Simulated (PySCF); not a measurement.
Gas-phase reaction: SiCl + SiH2Cl2 ⇌ SiHCl3 + SiH

Energies from PySCF, thermal terms from the rigid-rotor harmonic-oscillator model, ideal gas at 1 bar. Table values come from the NASA 1993 polynomials. After a fit of one offset per element over all species, the range-separated, M06-2X, PBE0/def2-QZVP and CCSD(T)/def2-TZVPP enthalpies, where run, lie to one side of the table for SiCl (-55 kJ/mol): a fault of the table's entry, another state or a shared error of the levels is possible; this was not checked at source. † marks an energy on the PBE0/def2-TZVP geometry and frequencies; other levels use their own. CCSD(T) freezes the core. 6-31G* has spherical d functions here. Open shells (unrestricted): SiCl (multiplicity 2), SiH (multiplicity 2); the rest are closed-shell singlets. Spin-orbit splitting is ignored; it lowers the true energy and changes the entropy of SiCl, SiH. B3LYP is the form with VWN-RPA correlation. For this reaction the table lies outside the span of B3LYP, CCSD(T), M06-2X, MP2, PBE0, r2SCAN, ωB97M-V, ωB97X-V in their largest bases here; which side is off was not settled. CCSD(T) isn't extrapolated to the basis-set limit. The table's entry may be an old estimate for SiCl, SiH2Cl2, SiHCl3, SiH (not checked at source).

B3LYP/6-31G* gives ΔH°(298 K) = 58.0 kJ.

**Question.** What does CCSD(T)/def2-SVP† give, and where does the table lie?

**Answer.** CCSD(T)/def2-SVP†: 39.1 kJ. Table: 2.6 kJ.
